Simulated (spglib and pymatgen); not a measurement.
**CaH₈(ClO₂)₂: one structure**

Space group P2₁/c (No. 14); a = 6.090 Å, b = 7.794 Å, c = 8.939 Å, α = γ = 90.00°, β = 109.93°

| atom | site | symmetry | x | y | z |
|---|---|---|---|---|---|
| Ca | 2a | -1 | 0.0000 | 0.0000 | 0.0000 |
| H | 4e | 1 | 0.1097 | 0.4399 | 0.1946 |
| H | 4e | 1 | 0.0962 | 0.0716 | 0.3521 |
| H | 4e | 1 | 0.4189 | 0.7716 | 0.0305 |
| H | 4e | 1 | 0.5823 | 0.2984 | 0.2970 |
| Cl | 4e | 1 | 0.2983 | 0.2840 | 0.0660 |
| O | 4e | 1 | 0.0068 | 0.5048 | 0.2387 |
| O | 4e | 1 | 0.3180 | 0.8088 | 0.0903 |

### Question
Which lines does a powder of this crystal give with neutron radiation (λ = 1.5401 Å)?

### Answer
Simulated powder pattern, neutron, λ = 1.5401 Å (kinematic, ideal powder, no thermal factors, coherent scattering alone; the 30 strongest lines at most, above 1 %, up to 2θ = 90°):

```
2θ (°)  d (Å)  I/Imax (%)             hkl
------  -----  ----------  --------------
19.21   4.614          47  (110)+(-1 1 1)
21.12   4.202          28           (002)
24.40   3.645          42  (-1 1 2)+(111)
30.34   2.943          30           (102)
31.21   2.863          43  (-2 0 2)+(200)
31.55   2.832          23  (-1 2 2)+(121)
33.31   2.687          30  (210)+(-2 1 2)
37.99   2.366          33  (130)+(-1 3 1)
38.28   2.348          22  (122)+(-1 2 3)
39.00   2.307         100  (220)+(-2 2 2)
39.58   2.275          25           (023)
40.33   2.234          90        (-1 0 4)
47.60   1.908          43           (300)
49.22   1.849          39           (024)
49.35   1.845          27  (140)+(-1 4 1)
49.99   1.822          40        (-2 2 4)
51.84   1.762          23  (141)+(-1 4 2)
56.65   1.623          25           (124)
58.05   1.587          33        (-3 2 4)
63.26   1.468          35  (-1 4 4)+(143)
64.64   1.440          36           (322)
65.78   1.418          34        (-4 2 2)
66.71   1.401          23           (006)
68.02   1.377          27        (-2 2 6)
68.15   1.374          33        (-3 0 6)
68.78   1.363          42  (-3 4 3)+(340)
73.08   1.293          28        (-2 4 5)
73.09   1.293          26           (243)
87.17   1.117          24        (-2 0 8)
89.01   1.099          60           (520)
```

Structure: Materials Project mp-24384, relaxed with DFT. Analysis: spglib and pymatgen, 0.01 Å.
